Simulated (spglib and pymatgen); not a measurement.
# Li(Fe₃P₂)₂ in P-6m2

Space group P-6m2 (No. 187); a = b = 6.7024 Å, c = 3.2321 Å, α = β = 90.00°, γ = 120.00°

```
atom  site  symmetry       x       y       z
----  ----  --------  ------  ------  ------
Li      1a      -6m2  0.0000  0.0000  0.0000
Fe      3k       mm2  0.1996  0.3992  0.5000
Fe      3j       mm2  0.5394  0.0789  0.0000
P       1c      -6m2  0.3333  0.6667  0.0000
P       3k       mm2  0.3599  0.1799  0.5000
```

Question: Describe the stacking of atomic layers parallel to (001) and the surface mesh of an ideal cut.

Answer: Surface mesh 6.702 Å × 6.702 Å, angle 120.0°, area 38.90 Å². The stacking repeats (up to a lateral shift) every 3.232 Å. Layers (atoms within 0.1 Å grouped), per mesh:

```tsv
layer	height (Å)	atoms	gap to next (Å)
1	0.00	Fe3 P3	1.62
2	1.62	Fe3 Li P	1.62
```

Structure: Materials Project mp-758594, relaxed with DFT. By spglib and pymatgen, symprec 0.01 Å.
